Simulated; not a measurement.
# OH on Pb(110): change of the work function, part 2 of 5

How does OH on the longbridge site change the work function of Pb(110) as the layer fills?

Plane-wave DFT, PBE, built-in PAW (the session's first sound run).

So far, work function, upper face (eV): step 2 (the clean slab) 3.70.

## Step 3: Adsorbate added, k-mesh 2×3×1, coverage 0.111 ML

System of this step: OH/Pb(110). The cell holds 47 atoms: 45 Pb, 1 O and 1 H. Its edges and angles: a = 14.850 Å, b = 10.501 Å, c = 26.418 Å, α = 90.0°, β = 90.0°, γ = 90.0°. Vacuum lies along c.

The clean slab as it ended is repeated in the plane and the adsorbate is set on one face; the cell's size fixes the coverage, and the k-mesh shrinks with it to keep the sampling density about even. Adsorbate and upper layers relax, since the dipole depends on the height.

input.yaml

```yaml
crystal:
  lattice:
    - [14.85, 0.0, 0.0]
    - [0.0, 10.5005357007, 0.0]
    - [0.0, 0.0, 26.4178077473]
  atoms:
    - { symbol: Pb, position: [0.0, 0.0, 0.3406792905] }
    - { symbol: Pb, position: [0.1666666667, 0.1666666667, 0.4069258656] }
    - { symbol: Pb, position: [0.0, 0.0, 0.4733471851] }
    - { symbol: Pb, position: [0.1666666667, 0.1666666667, 0.5443446341] }
    - { symbol: Pb, position: [0.0, 0.0, 0.6032978928] }
    - { symbol: Pb, position: [0.0, 0.3333333333, 0.3406792905] }
    - { symbol: Pb, position: [0.1666666667, 0.5, 0.4069258656] }
    - { symbol: Pb, position: [0.0, 0.3333333333, 0.4733471851] }
    - { symbol: Pb, position: [0.1666666667, 0.5, 0.5443446341] }
    - { symbol: Pb, position: [0.0, 0.3333333333, 0.6032978928] }
    - { symbol: Pb, position: [0.0, 0.6666666667, 0.3406792905] }
    - { symbol: Pb, position: [0.1666666667, 0.8333333333, 0.4069258656] }
    - { symbol: Pb, position: [0.0, 0.6666666667, 0.4733471851] }
    - { symbol: Pb, position: [0.1666666667, 0.8333333333, 0.5443446341] }
    - { symbol: Pb, position: [0.0, 0.6666666667, 0.6032978928] }
    - { symbol: Pb, position: [0.3333333333, 0.0, 0.3406792905] }
    - { symbol: Pb, position: [0.5, 0.1666666667, 0.4069258656] }
    - { symbol: Pb, position: [0.3333333333, 0.0, 0.4733471851] }
    - { symbol: Pb, position: [0.5, 0.1666666667, 0.5443446341] }
    - { symbol: Pb, position: [0.3333333333, 0.0, 0.6032978928] }
    - { symbol: Pb, position: [0.3333333333, 0.3333333333, 0.3406792905] }
    - { symbol: Pb, position: [0.5, 0.5, 0.4069258656] }
    - { symbol: Pb, position: [0.3333333333, 0.3333333333, 0.4733471851] }
    - { symbol: Pb, position: [0.5, 0.5, 0.5443446341] }
    - { symbol: Pb, position: [0.3333333333, 0.3333333333, 0.6032978928] }
    - { symbol: Pb, position: [0.3333333333, 0.6666666667, 0.3406792905] }
    - { symbol: Pb, position: [0.5, 0.8333333333, 0.4069258656] }
    - { symbol: Pb, position: [0.3333333333, 0.6666666667, 0.4733471851] }
    - { symbol: Pb, position: [0.5, 0.8333333333, 0.5443446341] }
    - { symbol: Pb, position: [0.3333333333, 0.6666666667, 0.6032978928] }
    - { symbol: Pb, position: [0.6666666667, 0.0, 0.3406792905] }
    - { symbol: Pb, position: [0.8333333333, 0.1666666667, 0.4069258656] }
    - { symbol: Pb, position: [0.6666666667, 0.0, 0.4733471851] }
    - { symbol: Pb, position: [0.8333333333, 0.1666666667, 0.5443446341] }
    - { symbol: Pb, position: [0.6666666667, 0.0, 0.6032978928] }
    - { symbol: Pb, position: [0.6666666667, 0.3333333333, 0.3406792905] }
    - { symbol: Pb, position: [0.8333333333, 0.5, 0.4069258656] }
    - { symbol: Pb, position: [0.6666666667, 0.3333333333, 0.4733471851] }
    - { symbol: Pb, position: [0.8333333333, 0.5, 0.5443446341] }
    - { symbol: Pb, position: [0.6666666667, 0.3333333333, 0.6032978928] }
    - { symbol: Pb, position: [0.6666666667, 0.6666666667, 0.3406792905] }
    - { symbol: Pb, position: [0.8333333333, 0.8333333333, 0.4069258656] }
    - { symbol: Pb, position: [0.6666666667, 0.6666666667, 0.4733471851] }
    - { symbol: Pb, position: [0.8333333333, 0.8333333333, 0.5443446341] }
    - { symbol: Pb, position: [0.6666666667, 0.6666666667, 0.6032978928] }
    - { symbol: O, position: [0.1666666667, 0.0, 0.6222245201] }
    - { symbol: H, position: [0.1666666667, 0.0, 0.6593207095] }
kpoints:
  mp_grid: { grid: [2, 3, 1] }
hamiltonian:
  xc: pbe
scf:
  occupations: { method: fermi_dirac, width: 0.1 }
  convergence: { dr2_threshold: 1.0e-08 }
efield:
  axis: 3
  dipole_correction: true
  ramp_position: 0.97
  ramp_width: 0.06
relax:
  f_tol: 0.02
  max_steps: 60
  constraints:
    - { sites: [0, 1, 5, 6, 10, 11, 15, 16, 20, 21, 25, 26, 30, 31, 35, 36, 40, 41] }
output:
  bader: true
  write_potential: true
  write_density: true
  volumetric_format: npy
```

Launch:

```
> dft run input.yaml --threads 4 --pin off --max-ram 12288MiB --backend cpu --events-out ev --progress --plain --runs-dir out
```

Numbers of over 12 decimals in the logs are rounded to 6 here.

The program printed:

```text
[...]
Crystal: 47 atoms, lattice volume = 4119.407 Å³
Basis set: ecut = 420 eV, 80647 PW (Γ), exchange–correlation on 200×144×360 points (8 copies of the dense FFT grid, shifted against one another)
Bands: 383, of which v1, the nominal top of the filled ones, is band 319 counted from 1 (318 counted from 0)
Symmetry: 4 space group operations
[...]
k-points: 4 of 6
[...]
SCF iter   1: F=—  HF=-536364.724363 eV  |F-HF|=—  |Δ(HF+E_count)|=         —  Δρ=1.02e-3  dr2=2.25e-1  ethr=1.77e-3  p=0.049 e·Å  D=2.14e-3 V/Å  ΔV_dip=-0.06 eV  dr2_dipole=3.22e-2  V_vac-E_F(+/−)=3.54/3.59 eV  ⟨swp⟩=7.2  Hψ=7053  notcnv=0  defer=9
[...]
SCF iter   9: F=-536364.729367 eV  HF=-536364.729367 eV  |F-HF|=5.01e-9  |Δ(HF+E_count)|=   4.95e-8  Δρ=1.62e-7  dr2=2.15e-9  ethr=1.57e-12  p=0.074 e·Å  D=3.24e-3 V/Å  ΔV_dip=-0.09 eV  dr2_dipole=2.84e-11  V_vac-E_F(+/−)=3.59/3.67 eV  ⟨swp⟩=10.0  Hψ=10236  notcnv=0
SCF 1 converged in 9 iterations: F = -536364.729367 eV  dr2 = 2.15e-9
[...]
relax step   1: F+E_penalty+E_count = -536364.72936711 eV  Δ(F+E_penalty+E_count) = +0.000e0 eV  max|allowed force component| = 6.873e-1 eV/Å  Δτ_max = 0.0000 Å  (9 SCF iters, accepted)
[...]
SCF iter   8: F=-536364.834937 eV  HF=-536364.834937 eV  |F-HF|=2.44e-8  |Δ(HF+E_count)|=   1.12e-7  Δρ=3.50e-7  dr2=8.77e-9  ethr=1.57e-12  p=0.061 e·Å  D=2.67e-3 V/Å  ΔV_dip=-0.07 eV  dr2_dipole=1.85e-11  V_vac-E_F(+/−)=3.60/3.67 eV  ⟨swp⟩=9.8  Hψ=12107  notcnv=0
SCF 2 converged in 8 iterations: F = -536364.834937 eV  dr2 = 8.77e-9
relax step   2: F+E_penalty+E_count = -536364.83493744 eV  Δ(F+E_penalty+E_count) = -1.056e-1 eV  max|allowed force component| = 1.999e-1 eV/Å  Δτ_max = 0.1669 Å  (8 SCF iters, accepted)
SCF iter   1: F=—  HF=-536364.882695 eV  |F-HF|=—  |Δ(HF+E_count)|=         —  Δρ=2.09e-3  dr2=6.95e-2  ethr=1.05e-4  p=0.061 e·Å  D=2.67e-3 V/Å  ΔV_dip=-0.07 eV  dr2_dipole=6.60e-4  V_vac-E_F(+/−)=3.60/3.67 eV  ⟨swp⟩=5.5  Hψ=5047  notcnv=0  defer=41
[...]
SCF iter   8: F=-536364.867021 eV  HF=-536364.867021 eV  |F-HF|=7.33e-9  |Δ(HF+E_count)|=   6.89e-8  Δρ=1.52e-7  dr2=1.52e-9  ethr=1.57e-12  p=0.059 e·Å  D=2.59e-3 V/Å  ΔV_dip=-0.07 eV  dr2_dipole=4.11e-13  V_vac-E_F(+/−)=3.60/3.67 eV  ⟨swp⟩=10.8  Hψ=12274  notcnv=0
SCF 3 converged in 8 iterations: F = -536364.867021 eV  dr2 = 1.52e-9
relax step   3: F+E_penalty+E_count = -536364.86702147 eV  Δ(F+E_penalty+E_count) = -3.208e-2 eV  max|allowed force component| = 2.038e-1 eV/Å  Δτ_max = 0.0881 Å  (8 SCF iters, accepted)
[... from here on, the SCF cycles and remarks between the steps are left out ...]
relax step   4: F+E_penalty+E_count = -536364.95141261 eV  Δ(F+E_penalty+E_count) = -8.439e-2 eV  max|allowed force component| = 1.039e-1 eV/Å  Δτ_max = 0.1996 Å  (8 SCF iters, accepted)
relax step   5: F+E_penalty+E_count = -536365.01638185 eV  Δ(F+E_penalty+E_count) = -6.497e-2 eV  max|allowed force component| = 1.105e-1 eV/Å  Δτ_max = 0.1952 Å  (8 SCF iters, accepted)
relax step   6: F+E_penalty+E_count = -536365.05873405 eV  Δ(F+E_penalty+E_count) = -4.235e-2 eV  max|allowed force component| = 9.338e-2 eV/Å  Δτ_max = 0.1937 Å  (8 SCF iters, accepted)
relax step   7: F+E_penalty+E_count = -536365.05459704 eV  Δ(F+E_penalty+E_count) = +4.137e-3 eV  max|allowed force component| = 1.778e-1 eV/Å  Δτ_max = 0.1381 Å  (8 SCF iters, rejected (line search))
relax step   8: F+E_penalty+E_count = -536365.07634809 eV  Δ(F+E_penalty+E_count) = -1.761e-2 eV  max|allowed force component| = 6.203e-2 eV/Å  Δτ_max = 0.0673 Å  (8 SCF iters, accepted)
relax step   9: F+E_penalty+E_count = -536365.08603204 eV  Δ(F+E_penalty+E_count) = -9.684e-3 eV  max|allowed force component| = 6.427e-2 eV/Å  Δτ_max = 0.1000 Å  (8 SCF iters, accepted)
relax step  10: F+E_penalty+E_count = -536365.09124399 eV  Δ(F+E_penalty+E_count) = -5.212e-3 eV  max|allowed force component| = 1.797e-2 eV/Å  Δτ_max = 0.0835 Å  (8 SCF iters, accepted)
SCF iter   1: F=—  HF=-536365.101050 eV  |F-HF|=—  |Δ(HF+E_count)|=         —  Δρ=1.51e-3  dr2=3.68e-2  ethr=4.42e-5  p=0.080 e·Å  D=3.52e-3 V/Å  ΔV_dip=-0.09 eV  dr2_dipole=7.37e-6  V_vac-E_F(+/−)=3.57/3.66 eV  ⟨swp⟩=3.5  Hψ=4894  notcnv=0  defer=40
[...]
SCF iter   8: F=-536365.092812 eV  HF=-536365.092812 eV  |F-HF|=3.26e-9  |Δ(HF+E_count)|=   1.47e-8  Δρ=1.11e-7  dr2=8.10e-10  ethr=1.57e-12  p=0.082 e·Å  D=3.62e-3 V/Å  ΔV_dip=-0.10 eV  dr2_dipole=5.54e-11  V_vac-E_F(+/−)=3.57/3.66 eV  ⟨swp⟩=10.2  Hψ=10530  notcnv=0
SCF 11 converged in 8 iterations: F = -536365.092812 eV  dr2 = 8.10e-10
relax step  11: F+E_penalty+E_count = -536365.09281166 eV  Δ(F+E_penalty+E_count) = -1.568e-3 eV  max|allowed force component| = 9.824e-3 eV/Å  Δτ_max = 0.0637 Å  (8 SCF iters, accepted)
NSCF: frozen V_eff on 4 k-points
[...]
SCF converged after 8 iterations
Free energy (F): -536365.092812 eV
[...]
Internal energy: -536364.123087 eV  (E = F + TS)
E sigma→0 (E₀):  -536364.607950 eV
Entropy (-TS):   -0.969724 eV (-20.632 meV/atom)
Fermi energy:    1.238165 eV
Dipole field:    D = 0.003621 V/Å  (p = 0.082436 e·Å, saw-weighted, corrected)
Work function:   Φ+ = 3.5667 eV   Φ− = 3.6624 eV
[...]
--- Forces (eV/Å), atoms counted from 1 ---
  atom   1  Pb     0.01960520     0.00000000     0.27132657
  atom   2  Pb     0.00000000     0.01509696    -0.23768674
  atom   3  Pb     0.00086541     0.00000000    -0.00099521
  atom   4  Pb     0.00000000     0.00298164    -0.00061344
  atom   5  Pb     0.00548043     0.00000000     0.00137640
  atom   6  Pb     0.01215115     0.05056160     0.19505195
  atom   7  Pb     0.00000000     0.00000000    -0.22951928
  atom   8  Pb     0.00446050     0.00089432     0.00076009
  atom   9  Pb     0.00000000     0.00000000    -0.00425647
  atom  10  Pb     0.00135774    -0.00210363    -0.00027241
  atom  11  Pb     0.01215115    -0.05056160     0.19505195
  atom  12  Pb     0.00000000    -0.01509696    -0.23768674
  atom  13  Pb     0.00446050    -0.00089432     0.00076009
  atom  14  Pb     0.00000000    -0.00298164    -0.00061344
  atom  15  Pb     0.00135774     0.00210363    -0.00027241
  atom  16  Pb    -0.01960520     0.00000000     0.27132657
  atom  17  Pb     0.04419179     0.03122989    -0.22902707
  atom  18  Pb    -0.00086541     0.00000000    -0.00099521
  atom  19  Pb     0.00221385    -0.00249697     0.00353752
  atom  20  Pb    -0.00548043     0.00000000     0.00137640
  atom  21  Pb    -0.01215115     0.05056160     0.19505195
  atom  22  Pb     0.03428986     0.00000000    -0.23604016
  atom  23  Pb    -0.00446050     0.00089432     0.00076009
  atom  24  Pb     0.00409068     0.00000000    -0.00069435
  atom  25  Pb    -0.00135774    -0.00210363    -0.00027241
  atom  26  Pb    -0.01215115    -0.05056160     0.19505195
  atom  27  Pb     0.04419179    -0.03122989    -0.22902707
  atom  28  Pb    -0.00446050    -0.00089432     0.00076009
  atom  29  Pb     0.00221385     0.00249697     0.00353752
  atom  30  Pb    -0.00135774     0.00210363    -0.00027241
  atom  31  Pb     0.00000000     0.00000000     0.26215175
  atom  32  Pb    -0.04419179     0.03122989    -0.22902707
  atom  33  Pb     0.00000000     0.00000000     0.00289882
  atom  34  Pb    -0.00221385    -0.00249697     0.00353752
  atom  35  Pb     0.00000000     0.00000000    -0.00686100
  atom  36  Pb     0.00000000     0.02964265     0.25603759
  atom  37  Pb    -0.03428986     0.00000000    -0.23604016
  atom  38  Pb     0.00000000     0.00041873     0.00410839
  atom  39  Pb    -0.00409068     0.00000000    -0.00069435
  atom  40  Pb     0.00000000     0.00269125    -0.00564719
  atom  41  Pb     0.00000000    -0.02964265     0.25603759
  atom  42  Pb    -0.04419179    -0.03122989    -0.22902707
  atom  43  Pb     0.00000000    -0.00041873     0.00410839
  atom  44  Pb    -0.00221385     0.00249697     0.00353752
  atom  45  Pb     0.00000000    -0.00269125    -0.00564719
  atom  46  O      0.00000000     0.00000000    -0.00982423
  atom  47  H      0.00000000     0.00000000     0.00285634
  max |Σ_I F_I| component: 1.01e-5 eV/Å
--- Band table (eV) ---
  k-point 0: bands = [... 315 lower, 0.7059, 0.7546, 0.9018, 1.0997, 1.2075, 1.2264, 1.2562, 1.2565, ... 60 higher]
  k-point 1: bands = [... 315 lower, 0.9459, 1.2149, 1.2480, 1.3682, 1.3870, 1.4576, 1.6249, 1.6594, ... 60 higher]
  k-point 2: bands = [... 315 lower, 1.1227, 1.1606, 1.1967, 1.2228, 1.2503, 1.2801, 1.3418, 1.3585, ... 60 higher]
  k-point 3: bands = [... 315 lower, 1.0180, 1.2056, 1.2619, 1.2705, 1.3612, 1.4443, 1.5049, 1.7745, ... 60 higher]
--- Relaxed structure (11 steps of the walk, 10 accepted, 0 SCFs on fresh bases) ---
  F+E_penalty+E_count = -536365.09281166 eV   max|allowed force component| = 9.824e-3 eV/Å
  atoms:
    - { symbol: Pb, position: [1.6666660959142907e-11, 0.0, 0.3406792905] }
    - { symbol: Pb, position: [0.166667, 0.1666666667, 0.4069258656] }
    - { symbol: Pb, position: [-0.00213283, 0.0, 0.471768] }
    - { symbol: Pb, position: [0.166667, 0.168882, 0.539978] }
    - { symbol: Pb, position: [0.030941, 0.0, 0.617810] }
    - { symbol: Pb, position: [1.6666660959142907e-11, 0.3333333333, 0.3406792905] }
    - { symbol: Pb, position: [0.166667, 0.5, 0.4069258656] }
    - { symbol: Pb, position: [-0.00274634, 0.334070, 0.473289] }
    - { symbol: Pb, position: [0.166667, 0.5, 0.544083] }
    - { symbol: Pb, position: [0.000864957, 0.326816, 0.602376] }
    - { symbol: Pb, position: [1.6666660959142907e-11, 0.6666666667, 0.3406792905] }
    - { symbol: Pb, position: [0.166667, 0.8333333333, 0.4069258656] }
    - { symbol: Pb, position: [-0.00274634, 0.665930, 0.473289] }
    - { symbol: Pb, position: [0.166667, 0.831118, 0.539978] }
    - { symbol: Pb, position: [0.000864957, 0.673184, 0.602376] }
    - { symbol: Pb, position: [0.333333, 0.0, 0.3406792905] }
    - { symbol: Pb, position: [0.500000, 0.1666666667, 0.4069258656] }
    - { symbol: Pb, position: [0.335466, 0.0, 0.471768] }
    - { symbol: Pb, position: [0.501275, 0.165754, 0.544812] }
    - { symbol: Pb, position: [0.302393, 0.0, 0.617810] }
    - { symbol: Pb, position: [0.333333, 0.3333333333, 0.3406792905] }
    - { symbol: Pb, position: [0.500000, 0.5, 0.4069258656] }
    - { symbol: Pb, position: [0.336080, 0.334070, 0.473289] }
    - { symbol: Pb, position: [0.499898, 0.5, 0.546453] }
    - { symbol: Pb, position: [0.332468, 0.326816, 0.602376] }
    - { symbol: Pb, position: [0.333333, 0.6666666667, 0.3406792905] }
    - { symbol: Pb, position: [0.500000, 0.8333333333, 0.4069258656] }
    - { symbol: Pb, position: [0.336080, 0.665930, 0.473289] }
    - { symbol: Pb, position: [0.501275, 0.834246, 0.544812] }
    - { symbol: Pb, position: [0.332468, 0.673184, 0.602376] }
    - { symbol: Pb, position: [0.666667, 0.0, 0.3406792905] }
    - { symbol: Pb, position: [0.833333, 0.1666666667, 0.4069258656] }
    - { symbol: Pb, position: [0.666667, 0.0, 0.473570] }
    - { symbol: Pb, position: [0.832059, 0.165754, 0.544812] }
    - { symbol: Pb, position: [0.666667, 0.0, 0.605204] }
    - { symbol: Pb, position: [0.666667, 0.3333333333, 0.3406792905] }
    - { symbol: Pb, position: [0.833333, 0.5, 0.4069258656] }
    - { symbol: Pb, position: [0.666667, 0.333405, 0.475749] }
    - { symbol: Pb, position: [0.833435, 0.5, 0.546453] }
    - { symbol: Pb, position: [0.666667, 0.328491, 0.604822] }
    - { symbol: Pb, position: [0.666667, 0.6666666667, 0.3406792905] }
    - { symbol: Pb, position: [0.833333, 0.8333333333, 0.4069258656] }
    - { symbol: Pb, position: [0.666667, 0.666595, 0.475749] }
    - { symbol: Pb, position: [0.832059, 0.834246, 0.544812] }
    - { symbol: Pb, position: [0.666667, 0.671509, 0.604822] }
    - { symbol: O, position: [0.166667, 0.0, 0.666015] }
    - { symbol: H, position: [0.166667, 0.0, 0.702807] }
--- Bader charges: 47 sites ---
  site symbol  charge [e]  shift [e]
     0     Pb      0.0159     0.0000
     1     Pb     -0.0338     0.0000
     2     Pb      0.0256     0.0000
     3     Pb     -0.0672     0.0000
     4     Pb      0.4130     0.0001
     5     Pb      0.0377     0.0000
     6     Pb     -0.0466     0.0000
     7     Pb      0.0162     0.0000
     8     Pb     -0.0069     0.0000
     9     Pb      0.0121     0.0000
    10     Pb      0.0377     0.0000
    11     Pb     -0.0338     0.0000
    12     Pb      0.0162     0.0000
    13     Pb     -0.0672     0.0000
    14     Pb      0.0121     0.0000
    15     Pb      0.0159     0.0000
    16     Pb     -0.0418     0.0000
    17     Pb      0.0255     0.0000
    18     Pb     -0.0420     0.0000
    19     Pb      0.4130     0.0001
    20     Pb      0.0377     0.0000
    21     Pb     -0.0495     0.0000
    22     Pb      0.0162     0.0000
    23     Pb     -0.0095     0.0000
    24     Pb      0.0121     0.0000
    25     Pb      0.0377     0.0000
    26     Pb     -0.0418     0.0000
    27     Pb      0.0162     0.0000
    28     Pb     -0.0420     0.0000
    29     Pb      0.0121     0.0000
    30     Pb      0.0297     0.0000
    31     Pb     -0.0418     0.0000
    32     Pb      0.0225     0.0000
    33     Pb     -0.0420     0.0000
    34     Pb      0.0034     0.0000
    35     Pb      0.0404     0.0000
    36     Pb     -0.0495     0.0000
    37     Pb      0.0150     0.0000
    38     Pb     -0.0095     0.0000
    39     Pb      0.0157     0.0000
    40     Pb      0.0404     0.0000
    41     Pb     -0.0418     0.0000
    42     Pb      0.0150     0.0000
    43     Pb     -0.0421     0.0000
    44     Pb      0.0157     0.0000
    45      O     -1.1919     0.0017
    46      H      0.5299     0.0014
  estimated error of the sums over rays = 3.9e-4 e
```

Elapsed: 58 min, on 4 threads of Arm Neoverse V1, shared host; peak memory 8.9 GiB.

This run has no spin polarisation although its electron count is odd.

Relaxation path:

```csv
step,energy less that of the first step (eV),largest force component (eV/Å)
1,0.0000,0.6873
2,-0.1056,0.1999
3,-0.1377,0.2038
4,-0.2220,0.1039
5,-0.2870,0.1105
6,-0.3294,0.0934
7,-0.3252,0.1778
8,-0.3470,0.0620
9,-0.3567,0.0643
10,-0.3619,0.0180
11,-0.3634,0.0098
```

Relaxation step 7 was tried and not accepted.

Forces are held to the 4 operations that the run works with; a distortion that breaks them can't arise in this run.

The atoms that moved most (Å):

```csv
atom,dx,dy,dz,length
O46,0.000,0.000,1.157,1.157
H47,0.000,0.000,1.149,1.149
Pb20,-0.459,0.000,0.383,0.598
Pb5,0.459,0.000,0.383,0.598
Pb14,0.000,-0.023,-0.115,0.118
Pb4,0.000,0.023,-0.115,0.118
Pb25,-0.013,-0.068,-0.024,0.074
Pb10,0.013,-0.068,-0.024,0.074
```

Numbers from this step:

```
energy at zero smearing        : -536364.6079 eV
work function, upper face      : 3.567 eV
work function, lower face      : 3.662 eV
dipole along the normal        : 0.08244 e·Å
step between the vacuum levels : -0.09567 eV
```

Running mean over 1.75 Å of the planar mean; the ramp of the sawtooth is left out. The electron's electrostatic potential energy less the Fermi level by z:

```csv
z (Å),electron's electrostatic potential energy less the Fermi level (eV)
3.5,3.66
4.0,3.66
4.5,3.66
5.0,3.66
5.5,3.65
6.0,3.62
6.5,3.52
7.0,3.21
7.5,2.08
8.0,-0.320
8.5,-2.93
9.0,-4.77
9.5,-5.33
10.0,-5.44
10.5,-5.45
11.0,-5.44
11.5,-5.45
12.0,-5.45
12.5,-5.34
13.0,-5.02
13.5,-4.93
14.0,-5.11
14.5,-5.72
15.0,-5.95
15.5,-5.80
16.0,-4.97
16.5,-3.08
17.0,-0.592
17.5,1.73
18.0,2.91
18.5,3.32
19.0,3.48
19.5,3.53
20.0,3.56
20.5,3.56
21.0,3.57
21.5,3.57
22.0,3.57
22.5,3.57
23.0,3.57
```

The relaxation took 11 steps and lowered the energy by 0.36 eV; the largest force on the free atoms ends at 0.0098 eV/Å.

The covered face has 3.57 eV, -0.13 eV against the clean one; the bare back face has moved by -0.01 eV, a measure of how thin the slab is.

(Continued in part 3 of 5.)

[Logs are printed without paths, hosts, clocks, repeated set-up lines and the standing remarks that a program may print on its own settings, such as how far it seeks lower states.]

[Hosts, paths, dates, database ids (printed as entryN), source tags and the programs' standing remarks are cut or masked in the printed files.]

[Maps of the electrostatic potential energy from the program leave out the sawtooth potential of an applied field or a dipole correction, so their vacuum need not be flat; planar profiles and work functions include it.]
